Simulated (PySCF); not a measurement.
Gas-phase reaction: 4 SiHF + SiF4 → 4 SiHF2 + Si

Method: PySCF energies (xtb for GFN2) plus ideal-gas RRHO corrections (1 bar). † marks an energy on the PBE0/def2-TZVP geometry and frequencies; other levels use their own. Open shells (unrestricted): SiHF2 (multiplicity 2), Si (multiplicity 3); the rest are closed-shell singlets. GFN2 has no spin-polarisation term. Spin-orbit splitting is ignored; it lowers the true energy and changes the entropy of Si. SiHF, SiHF2: computed as isolated molecules; such fragments, hydroxides, amides, oligomers or adducts are transient or little studied in the gas.

r2SCAN/def2-TZVP† gives ΔH°(298 K) = 204 kJ.

Q: What do M06-2X/def2-TZVP†, PBE0/def2-TZVP, GFN2-xTB give?

A: M06-2X/def2-TZVP†: 304 kJ; PBE0/def2-TZVP: 250 kJ; GFN2-xTB: 458 kJ. For scale, ΔH°(298 K) is 204 kJ at this level, 375 kJ at ωB97M-V/def2-TZVP†, and runs from 90 to 458 kJ over the 20 levels computed.
